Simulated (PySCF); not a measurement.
dichlorodifluoromethane (CCl$_{2}$F$_{2}$), singlet, geometry from GFN2-xTB, with bond 1-2 at 2.0 times its length; PBE0/6-31G in PySCF.

Here is a job for PySCF.
```python
from pyscf import gto, scf, dft

mol = gto.Mole()
mol.atom = '''
    F    -0.123637   -2.029957   -2.033805
    C    -0.027726   -0.338881    0.017943
    F    -0.108659   -1.068669    1.127227
    Cl   -1.405229    0.774041   -0.063665
    Cl    1.512607    0.538375   -0.005824
'''
mol.basis = '6-31g'
mol.charge = 0
mol.spin = 0
mol.verbose = 4
mol.build()

mf = dft.RKS(mol)
mf.xc = 'pbe0'
mf.init_guess = '1e'
mf.kernel()
```

What the program printed (banner, timings and long lists left out):

```
PySCF version 2.14.0

[INPUT] verbose = 4
[INPUT] num. atoms = 5
[INPUT] num. electrons = 58
[INPUT] charge = 0
[INPUT] spin (= nelec alpha-beta = 2S) = 0
[INPUT] symmetry False subgroup None
[INPUT] Mole.unit = angstrom
[INPUT] Symbol           X                Y                Z      unit          X                Y                Z       unit  Magmom
[...]
nuclear repulsion = 266.117469194066
number of shells = 29
number of NR pGTOs = 158
number of NR cGTOs = 53
basis = 6-31g
ecp = {}

******** <class 'pyscf.dft.rks.RKS'> ********
method = RKS
initial guess = 1e
damping factor = 0
level_shift factor = 0
DIIS = <class 'pyscf.scf.diis.CDIIS'>
diis_start_cycle = 1
diis_space = 8
diis_damp = 0
SCF conv_tol = 1e-09
SCF conv_tol_grad = None
SCF max_cycles = 50
direct_scf = True
direct_scf_tol = 1e-13
XC library pyscf.dft.libxc version 7.1.2
    S. Lehtola, C. Steigemann, M. J. T. Oliveira, and M. A. L. Marques,  SoftwareX 7, 1–5 (2018)
XC functionals = pbe0
    C. Adamo and V. Barone,  J. Chem. Phys. 110, 6158 (1999)
    M. Ernzerhof and G. E. Scuseria,  J. Chem. Phys. 110, 5029 (1999)
radial grids:
    Treutler-Ahlrichs [JCP 102, 346 (1995); DOI:10.1063/1.469408] (M4) radial grids

becke partition: Becke, JCP 88, 2547 (1988); DOI:10.1063/1.454033
pruning grids: <function nwchem_prune>
grids dens level: 3
symmetrized grids: False
atomic radii adjust function: <function treutler_atomic_radii_adjust>
small_rho_cutoff = 0
Set gradient conv threshold to 3.16228e-05
Initial guess from hcore.
[...]
tot grids = 80408
init E= -1114.85692862549
[...]
cycle= 1 E= -1089.94912234335  delta_E= 24.9  |g|= 6.33  |ddm|=   30
[...]
cycle= 2 E= -1096.39810911426  delta_E= -6.45  |g|= 6.63  |ddm|= 30.3
[...]
cycle= 3 E= -1142.33942784677  delta_E= -45.9  |g|= 3.35  |ddm|= 25.4
[...]
cycle= 4 E= -1153.73369303543  delta_E= -11.4  |g|= 3.72  |ddm|= 22.4
[...]
cycle= 5 E= -1156.25157053149  delta_E= -2.52  |g|= 2.26  |ddm|= 3.48
[...]
cycle= 6 E= -1156.2051653496  delta_E= 0.0464  |g|= 2.04  |ddm|= 1.12
[...]
cycle= 7 E= -1156.76654949717  delta_E= -0.561  |g|= 1.48  |ddm|= 0.936
[...]
cycle= 8 E= -1157.13549196025  delta_E= -0.369  |g|= 0.964  |ddm|=  1.6
[...]
cycle= 9 E= -1156.78433507361  delta_E= 0.351  |g|= 1.22  |ddm|= 1.72
[...]
cycle= 10 E= -1157.12148332449  delta_E= -0.337  |g|= 0.817  |ddm|= 0.61
[...]
cycle= 11 E= -1157.02245889311  delta_E= 0.099  |g|= 0.98  |ddm|= 0.198
[...]
cycle= 12 E= -1157.26086885433  delta_E= -0.238  |g|= 0.445  |ddm|= 0.596
[...]
cycle= 13 E= -1157.31472839893  delta_E= -0.0539  |g|= 0.0516  |ddm|= 0.441
[...]
cycle= 14 E= -1157.31564845254  delta_E= -0.00092  |g|= 0.00968  |ddm|= 0.0913
[...]
cycle= 15 E= -1157.31567293462  delta_E= -2.45e-05  |g|= 0.0125  |ddm|= 0.0309
[...]
cycle= 16 E= -1157.31573682502  delta_E= -6.39e-05  |g|= 0.00266  |ddm|= 0.0209
[...]
cycle= 17 E= -1157.31574916571  delta_E= -1.23e-05  |g|= 0.00099  |ddm|= 0.013
[...]
cycle= 18 E= -1157.31575544803  delta_E= -6.28e-06  |g|= 0.000472  |ddm|= 0.014
[...]
cycle= 19 E= -1157.31575631962  delta_E= -8.72e-07  |g|= 0.000344  |ddm|= 0.00689
[...]
cycle= 20 E= -1157.3157563557  delta_E= -3.61e-08  |g|= 0.000104  |ddm|= 0.000733
[...]
cycle= 21 E= -1157.3157563588  delta_E= -3.1e-09  |g|= 1.94e-05  |ddm|= 0.000133
[...]
cycle= 22 E= -1157.31575635887  delta_E= -7.19e-11  |g|= 9.7e-06  |ddm|= 1.92e-05
[...]
Extra cycle  E= -1157.31575635793  delta_E= 9.42e-10  |g|= 6.12e-05  |ddm|= 6.79e-05
converged SCF energy = -1157.31575635793
```
